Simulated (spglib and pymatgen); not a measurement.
```
CaNiN
1.0
    3.53658     0.00000     0.00000
    0.00000     3.53658     0.00000
    0.00000     0.00000     7.04670
Ca Ni N
2 2 2
Direct
  0.00000   0.00000   0.75000
  0.00000   0.00000   0.25000
  0.50000   0.50000   0.00000
  0.50000   0.50000   0.50000
  0.50000   0.00000   0.50000
  0.00000   0.50000   0.00000
```

Task: Compute the reciprocal basis b1, b2, b3 (a_i·b_j = 2π δ_ij).

Result: rows in 1/Å:
```
1.7766  0.0000  0.0000
0.0000  1.7766  0.0000
0.0000  0.0000  0.8916
```

Zone volume 2.814 Å⁻³.

Task: Reduce the Γ-centred 10×10×6 Monkhorst–Pack mesh by symmetry and time reversal: how many points are left?

Result: 84 of 600.

Structure: Materials Project mp-28645, relaxed with DFT. Analysis: spglib and pymatgen, 0.01 Å.
